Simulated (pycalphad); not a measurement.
Computed with pycalphad from the COST 507 light-alloy database (1999), at 1 atm. The database dates from 1999; later assessments differ in places, in temperatures and in the compounds included.

How does the equilibrium phase assembly of Sn-0.5629Al (wt.%) change on cooling from 650 K to 300 K?


```csv
T (K),phases above,phases below
519.4,liquid,fcc + liquid
502.4,fcc + liquid,bct (Sn) + fcc
```
Changes were sought between steps of 10 K, so a narrower field can be missed.
